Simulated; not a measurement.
```yaml
crystal:
  lattice:
    - [0.00000, 2.84673, 2.84673]
    - [2.84673, 0.00000, 2.84673]
    - [2.84673, 2.84673, 0.00000]
  atoms:
    - { symbol: Ni, position: [0.99401, 0.00847, 0.97771], spin: 2.0 }
    - { symbol: S, position: [0.24837, 0.23639, 0.27566] }
    - { symbol: S, position: [0.75762, 0.75514, 0.74663] }
```
(The spins are starting values, not results.)

Method: PBEsol+U, PAW files made with PBE (plane waves; the unnamed code).

The set-up and first iterations of an unnamed-code log for NiS2 (P1, 3 atoms in the cell):

```
WARN dft: RAYON_NUM_THREADS=1 ignored (pool sized by the plan → 1); use --threads N
Pseudopotentials: kind: paw
Pseudopotential: Ni, paw, valence charge 18
Pseudopotential: S, paw, valence charge 6
Crystal: 3 atoms, lattice volume = 46.139 Å³
Basis set: ecut = 420 eV, 893 PW (Γ), exchange–correlation on 54×54×54 points (8 copies of the dense FFT grid, shifted against one another)
Bands: 20, of which v1, the nominal top of the filled ones, is band 15 counted from 1 (14 counted from 0)
Symmetry: 1 space group operations
Space group: P1 (ITA 1), of the structure as read, at distance tolerance 3.6e-5 Å
Magnetic group: BNS 1.1 (UNI 1), of the structure as read, at distance tolerance 3.6e-5 Å
k-points: 63 of 125 (time reversal used)
PAW frozen core: Ni, regenerated for the run's functional, and the local potential with it
PAW frozen core: S, regenerated for the run's functional, and the local potential with it
Initial density: superposition of atomic densities (chi_scale 0.1, normalization cell, long waves kept (reshape's long-wave potential 0.00 eV rms))
Starting moments: Σ|m| = 2 μB on 1 of 3 sites
Initial wavefunctions: pseudopotential atomic-orbital guess
Eigensolver: davidson
Functional: x = pbesol(κ = 0.804, μ = 0.12345679012345678), c = pbesol(β = 0.046)
SCF iter   1: F=—  HF=-7574.805685 eV  |F-HF|=—  |Δ(HF+E_count)|=         —  Δρ=2.00e-1 (↑2.81e-2 ↓2.00e-1)  dr2=1.56e1  dr2_m=4.95e0  M=0.455 μB ∫|m|=0.528 μB  β_m=0.30  ethr=3.10e-3  ⟨swp⟩=6.1  Hψ=13296  notcnv=0
all-band conjugate gradients solve this SCF's bands
preconditioner: auto → Kerker (q_TF=auto, 2.539 Å⁻¹)
spin=Collinear: Kerker preconditioning applied to the charge; magnetization (m = ρ↑ − ρ↓) channel mixes plain (no charge-response kernel on spin).
SCF iter   2: F=—  HF=-7573.763080 eV  |F-HF|=—  |Δ(HF+E_count)|=    1.04e0  Δρ=7.92e-2 (↑7.92e-2 ↓3.29e-2)  dr2=2.03e0  dr2_m=3.84e-1  M=1.068 μB ∫|m|=1.155 μB  β_m=0.30  ethr=3.10e-3  ⟨swp⟩=3.5  Hψ=6575  notcnv=0  defer=88
SCF iter   3: F=—  HF=-7573.546068 eV  |F-HF|=—  |Δ(HF+E_count)|=   2.17e-1  Δρ=5.77e-2 (↑3.33e-2 ↓5.77e-2)  dr2=1.14e0  dr2_m=7.90e-1  M=0.817 μB ∫|m|=0.892 μB  β_m=0.30  ethr=3.10e-3  ⟨swp⟩=2.2  Hψ=5502  notcnv=0  defer=99
SCF iter   4: F=—  HF=-7573.794420 eV  |F-HF|=—  |Δ(HF+E_count)|=   2.48e-1  Δρ=6.72e-2 (↑5.41e-2 ↓6.72e-2)  dr2=5.96e0  dr2_m=3.68e-2  M=1.299 μB ∫|m|=1.373 μB  β_m=1.00  ethr=3.10e-3  ⟨swp⟩=3.3  Hψ=5164  notcnv=0  defer=93
   [... lines left out ...]
```

Will this run converge, and how will it end?

The run converged, with 34 iterations in all over 2 SCF loops. Convergence of the loop says nothing yet on basis, mesh or lower states. Warnings to mind: filled_band_counts_differ_across_k_points. It ends on: free energy E − TS (on the zero of these files) -7573.4870 eV; Fermi level (on the code's own zero) 10.47 eV; pressure -4.70 GPa; largest force (vector length) 0.354 eV/Å; size of the cell's spin moment 0.78 μB; Hubbard energy 0.942 eV. The log goes on:

```
   [... lines left out ...]
iter 18 did not close the SCF: its close was put off for a magnetic moment that had not settled (scf_convergence_deferred on its scf_iter line)
SCF iter  18: F=-7573.486970 eV  HF=-7573.486970 eV  |F-HF|=4.62e-10  |Δ(HF+E_count)|=   1.50e-8  Δρ=4.13e-6 (↑2.92e-6 ↓4.13e-6)  dr2=3.93e-9  dr2_m=3.68e-9  M=0.777 μB ∫|m|=0.818 μB  β_m=0.84  ethr=3.33e-10  ⟨swp⟩=7.3  Hψ=10080  notcnv=0
SCF iter  19: F=-7573.486970 eV  HF=-7573.486970 eV  |F-HF|=2.73e-10  |Δ(HF+E_count)|=   5.77e-9  Δρ=1.38e-6 (↑9.42e-7 ↓1.38e-6)  dr2=2.44e-10  dr2_m=5.10e-10  M=0.777 μB ∫|m|=0.818 μB  ethr=1.31e-11  ⟨swp⟩=2.0  Hψ=8786  notcnv=0
SCF 1 converged in 19 iterations: F = -7573.486970 eV  dr2 = 2.44e-10
Crystal: 3 atoms, lattice volume = 46.139 Å³
SCF iter   1: F=—  HF=-7574.782624 eV  |F-HF|=—  |Δ(HF+E_count)|=         —  Δρ=2.01e-1 (↑2.94e-2 ↓2.01e-1)  dr2=1.55e1  dr2_m=5.09e0  M=0.452 μB ∫|m|=0.523 μB  β_m=0.30  ethr=3.10e-3  ⟨swp⟩=6.1  Hψ=13277  notcnv=0
preconditioner: auto → Kerker (q_TF=auto, 2.539 Å⁻¹)
spin=Collinear: Kerker preconditioning applied to the charge; magnetization (m = ρ↑ − ρ↓) channel mixes plain (no charge-response kernel on spin).
SCF iter   2: F=—  HF=-7573.762855 eV  |F-HF|=—  |Δ(HF+E_count)|=    1.02e0  Δρ=7.97e-2 (↑7.97e-2 ↓3.34e-2)  dr2=2.07e0  dr2_m=3.92e-1  M=1.085 μB ∫|m|=1.179 μB  β_m=0.29  ethr=3.10e-3  ⟨swp⟩=3.5  Hψ=6573  notcnv=0  defer=88
   [... lines left out ...]
iter 14 did not close the SCF: its close was put off for a magnetic moment that had not settled (scf_convergence_deferred on its scf_iter line)
Absolute magnetization: 0.8185 μB (∫|ρ↑−ρ↓|, with the PAW one-centre terms)
Free energy (F): -7573.486970 eV
Fermi energy:    10.473652 eV
   [... lines left out ...]
  atom   2  S     -0.13868281    -0.17382550     0.27492572
  atom   3  S      0.04703707     0.11761512    -0.22551016
--- Stress (GPa, compression-positive) ---
       -4.710323      -0.036105       0.149832
       -0.036104      -4.810650       0.071635
        0.149830       0.071635      -4.579411
  P = ⅓ Tr σ = -4.7001 GPa (-47.001 kbar)
  The stress holds the Pulay correction. Without it, at fixed plane waves, as pw.x and ABINIT print it: P = -4.7476 GPa
Occupation matrices written to occupation_matrices
```

For comparison: a first run (DFT, PBEsol, plane waves, PAW files made with PBE) was changed to give this one (hamiltonian.hubbard.sites: default → [{species: Ni, l: d, u_eff: 2.0}] eV; hamiltonian.hubbard.projectors: default → ortho-atomic), and from it to this one the pressure stays at -4.70 GPa, the largest force goes from 0.261 to 0.354 eV/Å and the size of the net moment goes from 0.17 to 0.26 μB/atom.

The starting cell comes from a database of computed structures (which also holds hypothetical and non-ambient phases and stackings), without a prior relaxation at this level. Its atoms were displaced at random from the sites of space group no. 225. With one magnetic atom in the cell only a parallel order is possible. With U or open f shells several self-consistent states can exist. With a pressure of about -5 GPa the cell is away from its equilibrium volume at this level. The unnamed code's pressure includes its estimate of the finite-basis (Pulay) stress.

The run was DFT, PBEsol+U, plane waves, PAW files made with PBE. Main settings of its input:

| setting | value |
|---|---|
| basis.ecutwfc | 420 eV |
| kpoints.mp_grid.grid | 5 5 5 |
| hamiltonian.xc | pbesol |
| hamiltonian.pseudopotentials | {kind: paw} (the program's default PAW files) |
| hamiltonian.hubbard.sites | [{species: Ni, l: d, u_eff: 2.0}] eV |
| hamiltonian.hubbard.projectors | ortho-atomic |
| magnetization.spin_polarized | true |
| scf.occupations.method | gaussian |
| scf.occupations.width | 0.1 eV |

These are the values that this program gave, and no reference: magnets with a U can end in a higher state.

Keys are those of the unnamed code.
